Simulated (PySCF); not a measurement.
Gas-phase reaction: 6 GaH(CH₃)₂ + C₃H₈ + C₃H₄ (propyne) → 6 Ga(CH₃)₃

Energies from PySCF, thermal terms from the rigid-rotor harmonic-oscillator model, ideal gas at 1 bar. † marks an energy on the PBE0/def2-TZVP geometry and frequencies; other levels use their own. All species are closed-shell singlets. Ga: all electrons, no relativistic terms. GaH(CH₃)₂: computed as isolated molecules; such fragments, hydroxides, amides, oligomers or adducts are transient or little studied in the gas.

PBE0/def2-TZVP gives ΔH°(298 K) = -400 kJ.

Problem. What do LDA/def2-TZVP†, PBE0/def2-SVP†, ωB97X-V/def2-TZVP† give?

Solution. LDA/def2-TZVP†: -442 kJ; PBE0/def2-SVP†: -389 kJ; ωB97X-V/def2-TZVP†: -396 kJ. For scale, ΔH°(298 K) is -400 kJ at this level, -392 kJ at ωB97M-V/def2-TZVP†, and runs from -442 to -294 kJ over the 18 levels computed († marks an energy on the PBE0/def2-TZVP geometry).
